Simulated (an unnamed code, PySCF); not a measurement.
Bond stretch in CH3F, SMILES CF. The C1–F5 bond (C1 also carries H, H, H; F5 carries nothing else) is stretched with both fragments frozen at the PBE0/def2-TZVP optimised geometry.

Methods: UKS-PBE0 = unnamed code with unrestricted PBE0/cc-pVTZ; RMP2/3-21G = restricted MP2 (frozen core)/3-21G in PySCF; MRCISD+Q = FIC MRCISD+Q on CASSCF(2,2)/cc-pVTZ, frozen core (unnamed code).

Energies relative to the lowest point of each curve near equilibrium, in mEh:

| R / Å | UKS-PBE0 | RMP2/3-21G |
|---|---|---|
| 1.03 | 178.0 | 240.9 |
| 1.12 | 78.0 | 117.2 |
| 1.23 | 19.7 | 38.6 |
| 1.28 | 7.6 | 19.7 |
| 1.46 | 4.3 | 0.5 |
| 1.51 | 9.8 | 3.4 |
| 1.71 | 43.5 | 31.2 |
| 1.86 | 72.6 | 59.3 |
| 2.07 | 111.2 | 99.2 |
| 2.76 | 170.9 | 191.2 |
| 3.05 | 179.1 | 206.6 |
| 3.38 | 184.2 | 209.3 |

### Question
What does MRCISD+Q give at the same points?

### Answer
1.03: 183.9; 1.12: 81.5; 1.23: 21.2; 1.28: 8.5; 1.46: 3.7; 1.51: 9.0; 1.71: 41.5; 1.86: 69.5; 2.07: 106.1; 2.76: 171.8; 3.05: 179.2; 3.38: 182.5 (mEh).

The unrestricted determinant behind UKS-PBE0 is spin-contaminated at 2.27 to 4.80 Å (<S²> up to 1.0, against 0.00 for a pure singlet). The restricted form behind RMP2/3-21G keeps the bonding electrons paired and can't separate into open-shell fragments.
